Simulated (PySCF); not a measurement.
Gas-phase reaction: 2 CH3OH + C6H6 → C4H6 (butadiene) + 2 CH3CHO (ethanal)

Energies from PySCF (xtb for GFN2), thermal terms from the rigid-rotor harmonic-oscillator model, ideal gas at 1 bar. Table values come from the NASA 1993 polynomials. † marks an energy on the PBE0/def2-TZVP geometry and frequencies; other levels use their own. MP2 freezes the core. All species are closed-shell singlets. MP2 isn't extrapolated to the basis-set limit; its ΔH°(298 K) is 95.5 kJ in def2-SVP and 128.3 kJ in def2-TZVPP. The harmonic model lacks anharmonicity and excited electronic states, which grow with temperature; levels with a mode under 35 cm⁻¹ are left out. Internal rotation in CH3OH, C4H6 (butadiene), CH3CHO (ethanal) is treated as a harmonic vibration of one conformer, which makes the entropy rough.

ΔH° and ΔS° at 298 K: table 97 kJ, 58 J/K; BLYP/def2-TZVP† 50 kJ, 56 J/K; GFN2-xTB 162 kJ, 60 J/K; M06-2X/def2-TZVP† 106 kJ, 56 J/K; MP2/def2-SVP† 95 kJ, 56 J/K.

With the heat capacities included, give log10 K at 500, 600, 800, 1600, 2500 K for each.


| T (K) | table | BLYP/def2-TZVP† | GFN2-xTB | M06-2X/def2-TZVP† | MP2/def2-SVP† |
|---|---|---|---|---|---|
| 500 | -7.0 | -2.3 | -13.7 | -8.1 | -7.0 |
| 600 | -5.2 | -1.3 | -10.9 | -6.2 | -5.3 |
| 800 | -2.9 | -0.2 | -7.3 | -3.8 | -3.1 |
| 1600 | 0.6 | 1.6 | -1.8 | -0.2 | 0.2 |
| 2500 | 1.9 | 2.3 | 0.1 | 1.2 | 1.4 |
Ten kJ in ΔG° is worth 1.04 decades in K at 500 K and 0.21 at 2500 K. Holding ΔH° and ΔS° at their 298 K values would give 1.0 (table), 1.9 (BLYP/def2-TZVP†), -0.3 (GFN2-xTB) at 2500 K.
